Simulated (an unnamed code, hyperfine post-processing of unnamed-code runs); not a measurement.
# Na2VSiCO7: working out a paramagnetic 23Na shift

A spin-polarised calculation (DFT, PBEsol+U, plane-wave PAW, default files (PAW set soft_2), collinear spin, scalar-relativistic; the unnamed code) with all V moments parallel (S = 0.5 each) puts a spin density ρ↑ − ρ↓ of 0.002604 e/Å³, counted along the moments, at one Na nucleus (2 V through links of 86 to 92° (3) and 115° (1)). Take g = 2, spin-only moments and Θ = 0 K (a pure Curie law); γ/2π of 23Na is 11.2688 MHz/T.

**Task.** Find the contact field, the hyperfine constant and the contact shift at 330 K and 290 K, supposing that the crystal is a paramagnet with these local moments at both.

1. A spin density ρ_s carries a moment density μB ρ_s, and the contact field is B_c = (2μ₀/3) μB ρ_s. For 1 e/Å³ that is 7.769 T, so B_c = 0.02023 T.

2. With H = A S·I summed over the ions, A = γB_c/(2πS) = 11.2688 × 0.02023 / 0.5 = 0.456 MHz.

3. In a field B0 the paramagnet reaches only a fraction of saturation, M/M_sat = g μB (S + 1) B0 / [3 k_B (T − Θ)]. At 330 K this is 2.0355e-03 per tesla, or 1.44 % at 7.05 T.

4. The shift is that fraction of B_c over B0, so B0 drops out: δ = 0.02023 × 2.0355e-03 × 10⁶ = 41 ppm at 330 K.

5. At 290 K it scales by (330 − Θ)/(290 − Θ) = 1.138, to 47 ppm.

6. The sign says that the spin at the nucleus is parallel to the V moments, as where half-filled orbitals delocalise onto the site. Over this level and the 2 others of the session's ladder with the same moment and an open gap (any hybrids aside), the field runs from 0.0184 to 0.0238 T. Orbital and pseudocontact parts are not included.

Wall times in the study that this comes from, which may hold more runs than are used here (unnamed code, PBEsol+U, spin-polarised, Na2VSiCO7, 24 atoms, cutoff 420 eV), all on 4 threads of Arm Neoverse V1, shared host:

| run | k-mesh | runs | wall time |
| --- | --- | --- | --- |
| relaxation of atoms and fields at the nuclei | 4×3×3 | 1 | 2.7 min |
| SCF and fields at the nuclei | 4×4×3 | 4 | 59 to 88 s each |
| SCF and fields at the nuclei (altered settings) | 4×4×3 | 1 | 85 s |

[Hosts, paths, dates, database ids (printed as entryN), source tags and the programs' standing remarks are cut or masked in the printed files.]
